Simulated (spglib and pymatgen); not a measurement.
**TmGeRu in Pnma**

Space group Pnma (No. 62); a = 6.9363 Å, b = 4.3596 Å, c = 7.1615 Å, α = 90.00°, β = 90.00°, γ = 90.00°

```json
[
 {"atom": "Tm", "site": "4c", "symmetry": ".m.", "x": "0.0131", "y": "0.7500", "z": "0.1926"},
 {"atom": "Ge", "site": "4c", "symmetry": ".m.", "x": "0.2955", "y": "0.2500", "z": "0.1074"},
 {"atom": "Ru", "site": "4c", "symmetry": ".m.", "x": "0.1551", "y": "0.2500", "z": "0.4378"}
]
```

Task: Describe the stacking of atomic layers parallel to (011) and the surface mesh of an ideal cut.

Result: Surface mesh 6.936 Å × 8.384 Å, angle 90.0°, area 58.16 Å². The stacking repeats (up to a lateral shift) every 3.724 Å. Layers (atoms within 0.1 Å grouped), per mesh:

| layer | height (Å) | atoms | gap to next (Å) |
|---|---|---|---|
| 1 | 0.00 | Ge2 | 0.17 |
| 2 | 0.17 | Ru2 | 0.95 |
| 3 | 1.12 | Tm2 | 0.43 |
| 4 | 1.54 | Tm2 | 0.95 |
| 5 | 2.49 | Ru2 | 0.17 |
| 6 | 2.66 | Ge2 | 1.06 |

The structure is the DFT-relaxed one (GGA, GGA+U or r2SCAN) of Materials Project entry mp-20888. By spglib and pymatgen, symprec 0.01 Å.
